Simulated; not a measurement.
**Cu(111) / 1 layer Ru(0001) / Cu(111): resistance against film thickness**

Wanted: interface resistance and thickness dependence for Cu(111) / 1 layer Ru(0001) / Cu(111).

Program: an electronic-structure code. Level of theory: plane-wave DFT, PBE, PAW files; ballistic transport by layer matching (Landauer), zero bias; PAW set soft_1. Results are calculated unless marked as measured.

### 1. The structure

The cell holds 9 atoms: 8 Cu and 1 Ru. Cell: a = 2.556 Å, b = 2.556 Å, c = 19.096 Å, α = 90.0°, β = 90.0°, γ = 120.0°. It derives from Cu and Ru. Regions: lead, 8 atoms (8 Cu); films, 1 atom (1 Ru). The structure is stacked along c, and the current runs across the ab planes.

### 2. With 1 layer

The film is laid into the lead at the lead's in-plane lattice, and the cell closes on the lead's own image. The mesh across the current, 32×32, is finer than the density's, because channels open and close sharply across the zone. Energies from -1 to 1 eV in steps of 0.036 eV cover the slope of the Fermi function at 300 K, so the program can form a conductance.

File input.yaml:

```yaml
crystal:
  lattice:
    - [2.5561627297, 0.0, 0.0]
    - [-1.2780813649, 2.2137018601, 0.0]
    - [0.0, 0.0, 19.0957334687]
  atoms:
    - { symbol: Cu, position: [0.0, 0.0, 0.0546482839] }
    - { symbol: Cu, position: [0.3333333333, 0.6666666667, 0.1639448518] }
    - { symbol: Cu, position: [0.6666666667, 0.3333333333, 0.2732414197] }
    - { symbol: Cu, position: [0.0, 0.0, 0.3825379875] }
    - { symbol: Ru, position: [0.3333333333, 0.6666666667, 0.5] }
    - { symbol: Cu, position: [0.6666666667, 0.3333333333, 0.6174620125] }
    - { symbol: Cu, position: [0.0, 0.0, 0.7267585803] }
    - { symbol: Cu, position: [0.3333333333, 0.6666666667, 0.8360551482] }
    - { symbol: Cu, position: [0.6666666667, 0.3333333333, 0.9453517161] }
kpoints:
  mp_grid: { grid: [17, 17, 2] }
hamiltonian:
  xc: pbe
  pseudopotentials: { kind: paw, paw: { folder: soft_1 } }
scf:
  occupations: { method: fermi_dirac, width: 0.1 }
output:
  transmission: { leads: [[0, 1]], kmesh: [32, 32], e_range: [-1.0, 1.0], de: 0.036 }
  write_potential: true
  write_density: true
  volumetric_format: npy
  elf: true
```

Started as:

```
> dft run input.yaml --threads 4 --pin off --max-ram 15360MiB --backend cpu --events-out ev --progress --plain --runs-dir out
```

Numbers of over 12 decimals in the logs are rounded to 6 here.

The log of the run:

```text
Engine: dft, aarch64-unknown-linux-gnu
Pseudopotentials: kind: paw
Pseudopotential: Cu, paw, valence charge 19, recommended cutoff 420 eV (normal), soft_1/Cu.paw
Pseudopotential: Ru, paw, valence charge 16, recommended cutoff 420 eV (normal), soft_1/Ru.paw
Functional definition: PBE
  parameter kappa = 0.804
  parameter beta = 0.066725
  exchange = pbe_x(kappa = kappa, mu = beta*pi^2/3)
  correlation = pbe_c(beta = beta)
Crystal: 9 atoms, lattice volume = 108.055 Å³
Basis set: ecut = 420 eV, 2169 PW (Γ)
Bands: 101, of which v1, the nominal top of the filled ones, is band 84 counted from 1 (83 counted from 0)
Symmetry: 12 space group operations
Space group: P-3m1 (ITA 164), of the structure as read, at distance tolerance 4.8e-5 Å
k-points: 66 of 578
Non-local potential: Cu, projectors of the file, l = 0: 3, l = 1: 2, l = 2: 3, l = 3: 1
Non-local potential: Ru, projectors of the file, l = 0: 3, l = 1: 2, l = 2: 2, l = 3: 1
PAW form: soft (Blöchl's): semilocal exchange-correlation on the pseudo side does not see the compensation charge
PAW one-centre angular grid: Cu, 590 points (default); XC on 64 Gauss nodes
PAW one-centre angular grid: Ru, 590 points (default); XC on 64 Gauss nodes
Initial density: superposition of atomic densities (chi_scale 0.1, normalization cell, long waves of neutral atoms (reshape's long-wave potential 4.42 eV rms, cloud 2.78 Å wide))
Initial wavefunctions: pseudopotential atomic-orbital guess
Functional: x = pbe(κ = 0.804, μ = 0.219515), c = pbe(β = 0.066725)
SCF iter   1: F=—  HF=-58887.394384 eV  |F-HF|=—  |Δ(HF+E_count)|=         —  Δρ=2.26e-1  dr2=5.85e1  ethr=3.10e-3  ⟨swp⟩=4.5  Hψ=20078  notcnv=0  defer=129
preconditioner: auto → Kerker (q_TF=auto, 2.937 Å⁻¹)  [metal: Δε(μ)=0.004 eV  Ē_g=9.167 eV  σ=0.100 eV  W_gap=0.01  n_scr=46 (ndim 8)  ℏωp=35.0 eV  f_vac=0.000  D(μ)=4.55/eV (n_scr^D=16)]
SCF iter   2: F=—  HF=-58881.131773 eV  |F-HF|=—  |Δ(HF+E_count)|=    6.26e0  Δρ=7.00e-2  dr2=1.47e1  ethr=3.10e-3  ⟨swp⟩=2.5  Hψ=13239  notcnv=0  defer=426
SCF iter   3: F=—  HF=-58879.869707 eV  |F-HF|=—  |Δ(HF+E_count)|=    1.26e0  Δρ=4.68e-2  dr2=2.29e0  ethr=3.10e-3  ⟨swp⟩=2.0  Hψ=8695  notcnv=0  defer=434
SCF iter   4: F=—  HF=-58879.546403 eV  |F-HF|=—  |Δ(HF+E_count)|=   3.23e-1  Δρ=1.14e-2  dr2=6.50e-1  ethr=1.36e-3  ⟨swp⟩=2.0  Hψ=9178  notcnv=0  defer=443
SCF iter   5: F=—  HF=-58879.601810 eV  |F-HF|=—  |Δ(HF+E_count)|=   5.54e-2  Δρ=6.45e-3  dr2=9.44e-2  ethr=3.87e-4  ⟨swp⟩=2.2  Hψ=8614  notcnv=0  defer=453
SCF iter   6: F=—  HF=-58879.601138 eV  |F-HF|=—  |Δ(HF+E_count)|=   6.72e-4  Δρ=7.37e-3  dr2=1.27e-1  ethr=5.62e-5  ⟨swp⟩=2.0  Hψ=11251  notcnv=0  defer=453
SCF iter   7: F=—  HF=-58879.591936 eV  |F-HF|=—  |Δ(HF+E_count)|=   9.20e-3  Δρ=2.12e-3  dr2=3.13e-2  ethr=5.62e-5  ⟨swp⟩=1.0  Hψ=6316  notcnv=0  defer=453
SCF iter   8: F=—  HF=-58879.591626 eV  |F-HF|=—  |Δ(HF+E_count)|=   3.10e-4  Δρ=1.20e-3  dr2=5.17e-3  ethr=1.86e-5  ⟨swp⟩=1.0  Hψ=6600  notcnv=0  defer=451
SCF iter   9: F=—  HF=-58879.591425 eV  |F-HF|=—  |Δ(HF+E_count)|=   2.01e-4  Δρ=6.12e-4  dr2=3.18e-3  ethr=3.08e-6  ⟨swp⟩=1.2  Hψ=6256  notcnv=0  defer=451
SCF iter  10: F=—  HF=-58879.591365 eV  |F-HF|=—  |Δ(HF+E_count)|=   5.92e-5  Δρ=8.33e-5  dr2=2.51e-5  ethr=1.90e-6  ⟨swp⟩=1.0  Hψ=6198  notcnv=0  defer=451
SCF iter  11: F=—  HF=-58879.591363 eV  |F-HF|=—  |Δ(HF+E_count)|=   2.77e-6  Δρ=7.43e-5  dr2=7.28e-6  ethr=1.49e-8  ⟨swp⟩=2.0  Hψ=8775  notcnv=0  defer=453
SCF iter  12: F=—  HF=-58879.591362 eV  |F-HF|=—  |Δ(HF+E_count)|=   7.64e-7  Δρ=1.93e-5  dr2=9.88e-7  ethr=4.33e-9  ⟨swp⟩=2.0  Hψ=8628  notcnv=0  defer=453
SCF iter  13: F=-58879.591362 eV  HF=-58879.591362 eV  |F-HF|=5.39e-8  |Δ(HF+E_count)|=   4.38e-8  Δρ=5.74e-6  dr2=5.54e-8  ethr=5.95e-11  ⟨swp⟩=7.9  Hψ=26091  notcnv=0
SCF 1 converged in 13 iterations: F = -58879.591362 eV  dr2 = 5.54e-8
  greatest PAW one-centre occupation: 1.000 electrons in one spin orbital (limit 2), on the Ru atom at site 4 (counted from 0), in its partial waves of l = 0
transmission: 331 of 3264 steps passed
transmission: 659 of 3264 steps passed
[...]
transmission: 3264 of 3264 steps passed
SCF converged after 13 iterations
Free energy (F): -58879.591362 eV
Harris-Foulkes:  -58879.591362 eV  (|F-HF|=5.39e-8)
Internal energy: -58879.448327 eV  (E = F + TS)
E sigma→0 (E₀):  -58879.519845 eV
Entropy (-TS):   -0.143034 eV (-15.893 meV/atom)
Fermi energy:    17.220125 eV
--- Per-component energies (eV) ---
  E_band       = -2959.402206
  E_kinetic    = 2555.066228
  E_local      = -38699.590026  (includes V_loc(G=0)·N_el)
  E_nonlocal   = 7529.913851
  E_hartree    = 16397.585666
  E_xc         = -722.468075
  E_vxc        = -928.395775  (∫ρ·V_xc dr)
  E_paw        = -18018.666428  (= ΣΔE_a)
  E_vpaw       = -6211.598245  (= ΣTr[D̂ρ^β])
  E_aug_tail   = 0.008597  (compensation charges beyond the density's cutoff)
  E_ewald      = -27921.298140
  E_smearing   = -0.143034  (= −TS)
  E_closure    = 0.000000  (closes the sum)
  Σ components = -58879.591362   (vs F -58879.591362, Δ=0.00e0)
--- Band table (eV; the first three rows and the last of 66) ---
  k-point 0: bands = [... 80 lower, 15.3379, 15.3379, 15.5317, 15.5317, 15.5599, 15.5599, 15.7158, 15.8083, ... 13 higher]
  k-point 1: bands = [... 80 lower, 15.2150, 15.4396, 15.4396, 15.4812, 15.4812, 15.5758, 15.5758, 16.2508, ... 13 higher]
  k-point 2: bands = [... 80 lower, 15.2805, 15.3636, 15.4140, 15.5079, 15.5342, 15.5788, 16.1119, 16.3440, ... 13 higher]
  k-point 65: bands = [... 80 lower, 17.1768, 19.9403, 19.9447, 20.0592, 20.3599, 20.5286, 21.0984, 21.2275, ... 13 higher]
--- Transmission ---
  basis      : 55 plane waves across, 32 finite elements along
  points     : 102, standing for a mesh of 32 x 32
  filling    : by the input's occupations and mesh, since the crystals that have channels conduct as metals do. If one of these is a semiconductor, that mesh has misplaced its level
  energies   : 56 from -1.000000 to 0.980000 eV about the Fermi level, 0.036000 eV apart; the leads are filled to 0.000000 eV, and channels, transmission and decay are at 0.008000 eV
  crystal 0  : Cu1, at the sites [0, 1], period 2.0871 Å, over 16.70 Å; its Hamiltonian steps by up to 7.5 meV
    offset         : up to 0.0000 Å between an atom of the period and one for which it stands
    filled         : 19.9 meV over the level at which it is neutral
    channels       : 7.880859e-1 a spin
    conductance    : 1.0813e15 S/m² at 300 K; may be off by some 0.0 % by where its bands' edges are placed, 2.9 % from the k-mesh, 0.1 % from the distance to neutral
    slowest decay  : 0.0488 /Å at (0.0938, 0.0000)
  junction   : crystal 0 to crystal 0, 0.70 to 17.71 Å
    transmission   : 5.856290e-1 a spin
    conductance    : 7.9401e14 S/m² at 300 K (8.1792e14 on every other point, 7.9426e14 on every other energy)
    error estimate : 0.0 % from the energy spacing and 0.0 % from band edges of the leads and from resonances (wavevectors taken as independent; lower de), 3.3 % from the k-mesh, 1.7 % from the steps of its leads' Hamiltonians or their offsets (lay more layers), 1.0 % from the distance to neutral
    resistance     : 3.3459e-4 Ω µm² beyond half of each lead's own
```

Elapsed: 76 s, on 4 threads of Arm Neoverse V1, shared host; peak memory 0.87 GiB; 4.7 min of CPU time.

Reading the cycles: dr2 is the Hartree energy of the density residual (eV), the measure of convergence; HF is the Harris–Foulkes estimate of the energy, which meets the free energy F at convergence.

This step gave:

```
free energy                                                                : -58879.5914 eV
energy at zero smearing                                                    : -58879.5198 eV
Fermi energy                                                               : 17.22 eV
cell area                                                                  : 5.659 Å²
step of the lead's potential                                               : 7.5 meV
ballistic conductance of the lead                                          : 1.08e15 S/m²
estimated errors of the lead's conductance                                 : 0, 2.9, 0.1 % (band edges, k-mesh, distance from neutral)
lead conductance per cell                                                  : 0.7897 G₀
conductance of the junction                                                : 7.94e14 S/m²
junction conductance per cell                                              : 0.5799 G₀
estimated errors of the junction's conductance                             : 0, 0, 3.3, 1.7, 1 % (energy step, band edges, k-mesh, leads' steps, distance from neutral)
area resistance that the stack adds (contact term taken off, spin by spin) : 0.3346 fΩ m²
```

Per spin. Table of transmission, zone mean by energy, zero at the Fermi level:

| energy (eV) | transmission, zone mean |
| --- | --- |
| -1.000 | 0.454 |
| -0.892 | 0.481 |
| -0.820 | 0.487 |
| -0.712 | 0.491 |
| -0.640 | 0.501 |
| -0.532 | 0.517 |
| -0.424 | 0.532 |
| -0.352 | 0.521 |
| -0.244 | 0.539 |
| -0.136 | 0.540 |
| -0.064 | 0.565 |
| 0.008 | 0.586 |
| 0.044 | 0.595 |
| 0.116 | 0.597 |
| 0.224 | 0.615 |
| 0.332 | 0.624 |
| 0.404 | 0.631 |
| 0.512 | 0.642 |
| 0.548 | 0.662 |
| 0.620 | 0.645 |
| 0.692 | 0.622 |
| 0.764 | 0.643 |
| 0.800 | 0.643 |
| 0.872 | 0.639 |
| 0.980 | 0.631 |

Per spin. The open channels, zone mean, lead by energy, zero at the Fermi level:

energy (eV), open channels, zone mean, lead and a bar from the least value:
```
   -1.000      0.647 
   -0.928      0.671 ####
   -0.856      0.677 ####
   -0.784      0.688 ######
   -0.712      0.724 ###########
   -0.676      0.724 ###########
   -0.604      0.741 ##############
   -0.532      0.735 #############
   -0.460      0.741 ##############
   -0.388      0.753 ################
   -0.316      0.782 ####################
   -0.244      0.794 ######################
   -0.172      0.782 ####################
   -0.100      0.782 ####################
   -0.028      0.788 #####################
    0.008      0.788 #####################
    0.080      0.800 #######################
    0.152      0.835 ############################
    0.224      0.835 ############################
    0.296      0.823 ##########################
    0.368      0.823 ##########################
    0.440      0.817 ##########################
    0.512      0.817 ##########################
    0.584      0.829 ###########################
    0.656      0.817 ##########################
    0.692      0.829 ###########################
    0.764      0.847 ##############################
    0.836      0.847 ##############################
    0.908      0.847 ##############################
    0.980      0.841 #############################
```

Transmission over k1 and k2. At 0.0080 eV from the Fermi level.

Ten even steps from '_' (0.000) to '@' (0.999), each cell a mean:
```
%%@@%%@@@@##@@@@@@@@@@@@%%@@@@##@@%%%%##**________________**++%%
@@%%%%@@@@%%@@@@@@@@@@@@@@@@@@@@@@%%@@%%++____________________%%
**@@@@@@@@@@@@@@%%%%%%%%%%%%@@@@@@@@@@@@##..____________________
++%%@@@@@@@@@@@@##++==----**%%@@@@@@@@@@%%**--__________________
**@@@@@@@@%%@@@@%%##++====++##%%@@@@@@%%@@@@%%**..______________
**@@@@@@@@++##%%%%##**++====++**##%%%%****@@@@@@##--____________
++@@@@@@@@++--++****++--::::::--++****++--++@@@@@@%%++__________
++%%@@@@@@==::==++==--::..______..::==++==::==##@@@@@@++--==__==
@@@@%%@@@@****++++==::..____________..::==++++**##@@@@%%@@@@++%%
%%%%@@@@@@@@@@%%##++--..________________::==**##%%@@@@@@@@@@%%%%
@@@@@@@@@@@@@@@@%%**==::__________________--++##%%@@@@@@@@@@@@@@
%%%%%%%%@@@@@@@@%%##**==..________________..--++##%%@@@@@@@@%%%%
@@##%%@@@@%%@@@@####**++--..________________::==****####@@@@%%@@
**##__##++**@@@@@@++==--====--::..________..--==++==--==@@@@@@##
++________..##@@@@@@##----++**++--::::..::--==++**++::++@@@@@@@@
**____________++%%@@@@@@++**######**++======**######**==@@@@@@@@
**______________--##@@@@@@%%@@@@%%%%##++==++**##%%@@@@%%@@@@@@@@
++________________..++%%@@@@@@@@@@@@%%**--::==**%%@@@@@@@@@@@@%%
++____________________::##@@@@@@@@@@@@##**####**%%@@@@@@@@@@@@%%
@@##____________________%%@@@@%%@@@@@@@@@@@@@@@@@@@@@@@@@@@@%%@@
%%##::--________________--##%%%%@@%%@@%%%%@@@@@@@@@@@@##@@%%@@%%
@@%%%%@@++::==========::##@@%%%%@@%%@@@@##++**######**++%%@@%%%%
```
Columns: k1 (b1) from -0.5 to 0.469; rows upwards: k2 (b2) from -0.5 to 0.469.

Open channels over k1 and k2. At 0.0080 eV from the Fermi level.

Ten even steps from '_' (0.00) to '@' (1.00), each cell a mean:
```
@@@@@@@@@@@@@@@@@@@@@@@@@@@@@@@@@@@@@@@@**________________****@@
@@@@@@@@@@@@@@@@@@@@@@@@@@@@@@@@@@@@@@@@**____________________@@
@@@@@@@@@@@@@@@@@@@@@@@@@@@@@@@@@@@@@@@@@@::____________________
@@@@@@@@@@@@@@@@@@@@@@@@@@@@@@@@@@@@@@@@@@@@++__________________
@@@@@@@@@@@@@@@@@@@@@@@@@@@@@@@@@@@@@@@@@@@@@@%%..______________
@@@@@@@@@@@@@@@@@@@@@@@@@@@@@@@@@@@@@@@@@@@@@@@@@@==____________
@@@@@@@@@@@@@@@@@@@@@@@@@@@@@@@@@@@@@@@@@@@@@@@@@@@@%%..________
@@@@@@@@@@@@@@@@@@@@@@@@@@@@@@@@@@@@@@@@@@@@@@@@@@@@@@@@====__==
@@@@@@@@@@@@@@@@@@@@@@@@@@::::::::@@@@@@@@@@@@@@@@@@@@@@@@@@##@@
@@@@@@@@@@@@@@@@@@@@@@@@@@__________**@@@@@@@@@@@@@@@@@@@@@@@@@@
@@@@@@@@@@@@@@@@@@@@@@@@@@____________--@@@@@@@@@@@@@@@@@@@@@@@@
@@@@@@@@@@@@@@@@@@@@@@@@@@@@--__________@@@@@@@@@@@@@@@@@@@@@@@@
@@@@@@@@@@@@@@@@@@@@@@@@@@@@@@**________@@@@@@@@@@@@@@@@@@@@@@@@
@@##__####@@@@@@@@@@@@@@@@@@@@@@@@@@@@@@@@@@@@@@@@@@@@@@@@@@@@@@
@@________==@@@@@@@@@@@@@@@@@@@@@@@@@@@@@@@@@@@@@@@@@@@@@@@@@@@@
@@__________..%%@@@@@@@@@@@@@@@@@@@@@@@@@@@@@@@@@@@@@@@@@@@@@@@@
@@______________==@@@@@@@@@@@@@@@@@@@@@@@@@@@@@@@@@@@@@@@@@@@@@@
@@________________..%%@@@@@@@@@@@@@@@@@@@@@@@@@@@@@@@@@@@@@@@@@@
@@____________________++@@@@@@@@@@@@@@@@@@@@@@@@@@@@@@@@@@@@@@@@
@@##____________________@@@@@@@@@@@@@@@@@@@@@@@@@@@@@@@@@@@@@@@@
@@@@----________________--@@@@@@@@@@@@@@@@@@@@@@@@@@@@@@@@@@@@@@
@@@@@@@@****************@@@@@@@@@@@@@@@@@@@@@@@@@@@@@@@@@@@@@@@@
```
Columns: k1 (b1) from -0.5 to 0.469; rows upwards: k2 (b2) from -0.5 to 0.469.

Electrostatic potential energy in the ca plane at fractional y = 0.667, with atoms of Cu and Ru within 0.2 Å of it. With pseudopotentials it is smooth inside the atoms' cores, unlike the true potential.

Values in eV, 5 rows by 16 columns, each cell a mean:
```
 -1  12  17  17   4   7   6   4  16  12  16  -3  14  -2  14  16
  7  14   5  11  10  11  12  10  10  -7  16   5  16   7  15   4
 17  16 -30 -12  17  18  18  17 -13 -50  11  17  19  17  15 -35
 18  16 -36 -16  18  19  19  18 -16 -53  10  18  19  18  15 -41
 11  15  -4   5  13  15  14  13   4 -22  15  11  17  10  16  -7
```
Columns run along c (16.0 Å, from fractional 0.02 to 0.86 of the cell; values clipped at the 3rd and 97th percentile), rows up along a (2.6 Å). Atoms in or near the plane, at fractional coordinates: Cu at (0.16, 0.33), Ru at (0.50, 0.33), Cu at (0.84, 0.33).

ELF in the ca plane at fractional y = 0.667, with atoms of Cu and Ru within 0.2 Å of it. It is the smooth field of the valence electrons, not physical close to the nuclei.

Values, 5 rows by 16 columns, each cell a mean:
```
0.16 0.19 0.22 0.23 0.16 0.18 0.18 0.16 0.27 0.28 0.23 0.16 0.19 0.16 0.20 0.21
0.17 0.20 0.17 0.19 0.18 0.19 0.19 0.18 0.27 0.37 0.23 0.17 0.20 0.17 0.20 0.17
0.22 0.23 0.27 0.20 0.24 0.22 0.22 0.25 0.41 0.57 0.30 0.22 0.23 0.22 0.23 0.29
0.24 0.24 0.34 0.22 0.26 0.24 0.23 0.27 0.44 0.57 0.32 0.25 0.24 0.24 0.23 0.37
0.18 0.20 0.17 0.18 0.19 0.19 0.19 0.20 0.30 0.45 0.24 0.17 0.21 0.18 0.20 0.16
```
Columns run along c (16.0 Å, from fractional 0.02 to 0.86 of the cell), rows up along a (2.6 Å). Atoms in or near the plane, at fractional coordinates: Cu at (0.16, 0.33), Ru at (0.50, 0.33), Cu at (0.84, 0.33).

Valence density in the ca plane at fractional y = 0.667, with atoms of Cu and Ru within 0.2 Å of it. It is the smooth field of the valence electrons, not physical close to the nuclei.

Values in e/Å³, 5 rows by 16 columns, each cell a mean:
```
 1  0  0  0  1  1  1  1  0  0  0  1  0  1  0  0
 1  0  1  0  1  0  0  0  1  2  0  1  0  1  0  1
 0  0 14  5  0  0  0  0  2  7  1  0  0  0  0 16
 0  0 20  7  0  0  0  0  3  8  1  0  0  0  0 23
 0  0  2  1  0  0  0  0  1  3  0  0  0  0  0  2
```
Columns run along c (16.0 Å, from fractional 0.02 to 0.86 of the cell), rows up along a (2.6 Å). Atoms in or near the plane, at fractional coordinates: Cu at (0.16, 0.33), Ru at (0.50, 0.33), Cu at (0.84, 0.33).

The lead's potential steps by 7.5 meV from period to period, small in itself. The program estimates the junction's conductance to 3.3 % from the k-mesh, 1 % from the leads' distance from neutral and 1.7 % from their steps.

By hand: 1/G − 1/G_lead = 1/0.7940 − 1/1.081 = 0.335 fΩ m² with G in 10¹⁵ S/m².

(Part 1 of 4 ends here.)

[Logs are printed without paths, hosts, clocks, repeated set-up lines and the standing remarks that a program may print on its own settings, such as how far it seeks lower states.]

[Hosts, paths, dates, database ids (printed as entryN), source tags and the programs' standing remarks are cut or masked in the printed files.]
